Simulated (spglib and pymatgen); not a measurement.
**PrP₃H₆O₁₂: a form to analyse**

Space group P-6 (No. 174); a = 6.874 Å, b = 6.874 Å, c = 6.125 Å, α = 90.00°, β = 90.00°, γ = 120.00°

```json
[
 {"atom": "Pr", "site": "1a", "symmetry": "-6..", "x": "0.0000", "y": "0.0000", "z": "0.0000"},
 {"atom": "H", "site": "6l", "symmetry": "1", "x": "0.0570", "y": "0.4894", "z": "0.1259"},
 {"atom": "P", "site": "3k", "symmetry": "m..", "x": "0.3885", "y": "0.2705", "z": "0.5000"},
 {"atom": "O", "site": "3k", "symmetry": "m..", "x": "0.4848", "y": "0.0987", "z": "0.5000"},
 {"atom": "O", "site": "3j", "symmetry": "m..", "x": "0.0613", "y": "0.4044", "z": "0.0000"},
 {"atom": "O", "site": "6l", "symmetry": "1", "x": "0.2710", "y": "0.2494", "z": "0.2881"}
]
```

**Question.** List the spots of the zero-order Laue zone for the beam along [010].

**Answer.** one of each Friedel pair, out to 0.52 1/Å (kinematic intensities, thin crystal, no double diffraction; above 0.5 % of the strongest):

```tsv
hkl	g (1/Å)	d (Å)	I (%)
001	0.163	6.125	1.5
100	0.168	5.953	44
101	0.234	4.269	47
1 0 -1	0.234	4.269	47
002	0.327	3.063	100
200	0.336	2.977	26
102	0.367	2.723	5.0
1 0 -2	0.367	2.723	5.0
201	0.374	2.677	40
2 0 -1	0.374	2.677	40
202	0.468	2.135	25
2 0 -2	0.468	2.135	25
003	0.490	2.042	2.2
300	0.504	1.984	27
103	0.518	1.931	21
1 0 -3	0.518	1.931	21
```

Coordinates from mp-556063 of the Materials Project (computed, not measured). By spglib and pymatgen, symprec 0.01 Å.
